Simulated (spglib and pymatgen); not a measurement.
## Bi$_{3}$ClO$_{4}$ in C2/c

Space group C2/c (No. 15); a = 19.606 Å, b = 5.798 Å, c = 5.792 Å, α = 90.00°, β = 106.77°, γ = 90.00°

```json
[
 {"atom": "Bi", "site": "8f", "symmetry": "1", "x": "0.3553", "y": "0.2967", "z": "0.0614"},
 {"atom": "Bi", "site": "4e", "symmetry": "2", "x": "0.0000", "y": "0.2952", "z": "0.2500"},
 {"atom": "Cl", "site": "4d", "symmetry": "-1", "x": "0.2500", "y": "0.2500", "z": "0.5000"},
 {"atom": "O", "site": "8f", "symmetry": "1", "x": "0.4337", "y": "0.0663", "z": "0.0071"},
 {"atom": "O", "site": "8f", "symmetry": "1", "x": "0.0899", "y": "0.0412", "z": "0.6025"}
]
```

### Question
Generate every atomic position in the conventional cell.

### Answer
32 atoms, in fractional coordinates:

```
atom       x       y       z
----  ------  ------  ------
Bi    0.1447  0.2033  0.9386
Bi    0.1447  0.7967  0.4386
Bi    0.3553  0.2967  0.0614
Bi    0.3553  0.7033  0.5614
Bi    0.6447  0.2967  0.4386
Bi    0.6447  0.7033  0.9386
Bi    0.8553  0.2033  0.5614
Bi    0.8553  0.7967  0.0614
Bi    0.0000  0.2952  0.2500
Bi    0.0000  0.7048  0.7500
Bi    0.5000  0.2048  0.7500
Bi    0.5000  0.7952  0.2500
Cl    0.2500  0.2500  0.5000
Cl    0.2500  0.7500  0.0000
Cl    0.7500  0.2500  0.0000
Cl    0.7500  0.7500  0.5000
O     0.0663  0.4337  0.9929
O     0.0663  0.5663  0.4929
O     0.4337  0.0663  0.0071
O     0.4337  0.9337  0.5071
O     0.5663  0.0663  0.4929
O     0.5663  0.9337  0.9929
O     0.9337  0.4337  0.5071
O     0.9337  0.5663  0.0071
O     0.0899  0.0412  0.6025
O     0.0899  0.9588  0.1025
O     0.4101  0.4588  0.3975
O     0.4101  0.5412  0.8975
O     0.5899  0.4588  0.1025
O     0.5899  0.5412  0.6025
O     0.9101  0.0412  0.8975
O     0.9101  0.9588  0.3975
```

Structure: Materials Project mp-29558, relaxed with DFT. By spglib and pymatgen, symprec 0.01 Å.
